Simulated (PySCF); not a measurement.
Gas-phase reaction: 2 CF3 → 3 F2 + 2 C

Method: PySCF energies (xtb for GFN2) plus ideal-gas RRHO corrections (1 bar). 'Table' is the NASA 1993 thermochemical table (part measured, part estimated). † marks an energy on the PBE0/def2-TZVP geometry and frequencies; other levels use their own. MP2 and CCSD(T) freeze the core. 6-31G* has spherical d functions here. Open shells (unrestricted): CF3 (multiplicity 2), C (multiplicity 3); the rest are closed-shell singlets. GFN2 has no spin-polarisation term. Spin-orbit splitting is ignored; it lowers the true energy and changes the entropy of C. B3LYP is the form with VWN-RPA correlation. MP2 isn't extrapolated to the basis-set limit. CCSD(T) isn't extrapolated to the basis-set limit. The table's entry may be an old estimate for CF3 (not checked at source).

| level | ΔH°(298 K), kJ |
|---|---|
| table | 2373.9 |
| B3LYP/6-31G* | … |
| B3LYP/def2-TZVP† | 2376.2 |
| CCSD(T)/def2-SVP† | … |
| GFN2-xTB | 2478.0 |
| MP2/def2-TZVPP† | … |
| PBE/def2-TZVP† | 2422.7 |
| PBE0/def2-TZVP | … |

Problem. Some entries are withheld; supply them.

Solution. 
- B3LYP/6-31G*, ΔH°(298 K), kJ: 2383.4
- CCSD(T)/def2-SVP†, ΔH°(298 K), kJ: 2353.0
- MP2/def2-TZVPP†, ΔH°(298 K), kJ: 2452.5
- PBE0/def2-TZVP, ΔH°(298 K), kJ: 2463.4
